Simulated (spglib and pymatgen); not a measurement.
# Re(TeBr₂)₂ in I-4

Space group I-4 (No. 82); a = b = 11.5562 Å, c = 14.4132 Å, α = β = γ = 90.00°

```csv
atom,site,symmetry,x,y,z
Re,8g,1,0.0334,0.3833,0.1789
Te,8g,1,0.1957,0.2218,0.1237
Te,8g,1,0.0525,0.3200,0.3520
Br,8g,1,0.3835,0.3296,0.0789
Br,8g,1,0.0462,0.8331,0.1622
Br,8g,1,0.6448,0.0539,0.0045
Br,8g,1,0.2806,0.1248,0.2678
```

Problem. State what symmetry allows for the dielectric, piezoelectric and elastic tensors.

Solution. 
- Point group: -4
- Centre of inversion: no
- Chiral (Sohncke) group: no
- Spontaneous polarisation: forbidden
- Dielectric tensor: 2 independent; non-zero ε11, ε22, ε33
- Piezoelectric tensor: 4 independent; non-zero d14, d15, d24, d25, d31, d32, d36
- Elastic tensor: 7 independent; non-zero C11, C12, C13, C16, C22, C23, C26, C33, C44, C55, C66

(Cartesian frame: a along x, b in the xy plane; Voigt indices.)

Structure: Materials Project mp-662556, relaxed with DFT. By spglib and pymatgen, symprec 0.01 Å.
